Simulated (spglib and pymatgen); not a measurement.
Space group I4₁/a, origin choice 1 (No. 88); a = 4.984 Å, b = 4.984 Å, c = 11.026 Å, α = 90.00°, β = 90.00°, γ = 90.00°

```csv
atom,site,symmetry,x,y,z
Er,4b,-4..,0.0000,0.0000,0.5000
V,4a,-4..,0.0000,0.0000,0.0000
O,16f,1,0.2563,0.3504,0.1686
```

Question: Expand the sites to the full conventional cell.

Answer: 24 atoms, in fractional coordinates:

```
atom       x       y       z
----  ------  ------  ------
Er    0.0000  0.0000  0.5000
Er    0.0000  0.5000  0.7500
Er    0.5000  0.0000  0.2500
Er    0.5000  0.5000  0.0000
V     0.0000  0.0000  0.0000
V     0.0000  0.5000  0.2500
V     0.5000  0.0000  0.7500
V     0.5000  0.5000  0.5000
O     0.1496  0.2563  0.9186
O     0.1496  0.7563  0.3314
O     0.2437  0.1496  0.6686
O     0.2437  0.6496  0.5814
O     0.2563  0.3504  0.1686
O     0.2563  0.8504  0.0814
O     0.3504  0.2437  0.4186
O     0.3504  0.7437  0.8314
O     0.6496  0.2563  0.8314
O     0.6496  0.7563  0.4186
O     0.7437  0.1496  0.0814
O     0.7437  0.6496  0.1686
O     0.7563  0.3504  0.5814
O     0.7563  0.8504  0.6686
O     0.8504  0.2437  0.3314
O     0.8504  0.7437  0.9186
```

Structure: Materials Project mp-18880, relaxed with DFT. Analysis: spglib and pymatgen, 0.01 Å.
